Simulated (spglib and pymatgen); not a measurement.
Simulated powder pattern, Cu Kα, λ = 1.54184 Å (kinematic, ideal powder, no thermal factors, no anomalous dispersion; the 14 strongest lines at most, above 1 %, up to 2θ = 90°):

```csv
2θ (°),I/Imax (%)
18.64,20
30.08,100
31.80,43
40.40,17
45.59,25
52.31,21
55.59,36
62.53,18
66.45,7.7
67.14,11
74.64,7.7
80.73,8.6
84.94,12
89.37,9.9
```

Task: Pick the candidate that matches the pattern.
A. Ba2SrWO6, R-3, hexagonal axes (No. 148), a = b = 6.2177 Å, c = 14.9048 Å, α = β = 90.00°, γ = 120.00°
B. Ba2CuWO6, I4/mmm (No. 139), a = b = 5.6279 Å, c = 8.9311 Å, α = β = γ = 90.00°
C. Ba2CuWO6, I4/m (No. 87), a = b = 5.6131 Å, c = 9.0028 Å, α = β = γ = 90.00°
D. Ba2TbWO6, C2/m (No. 12), a = 10.4083 Å, b = 6.0825 Å, c = 6.0849 Å, α = γ = 90.00°, β = 125.74°

Result: B, Ba2CuWO6, I4/mmm (No. 139), a = b = 5.6279 Å, c = 8.9311 Å, α = β = γ = 90.00°

Other candidates: Ba2SrWO6, DFT-relaxed, Materials Project mp-19078; Ba2TbWO6, DFT-relaxed, Materials Project mp-1214561; Ba2CuWO6, DFT-relaxed, Materials Project mp-505618.

Structure: Materials Project mp-551613, relaxed with DFT. Analysis: spglib and pymatgen, 0.01 Å.
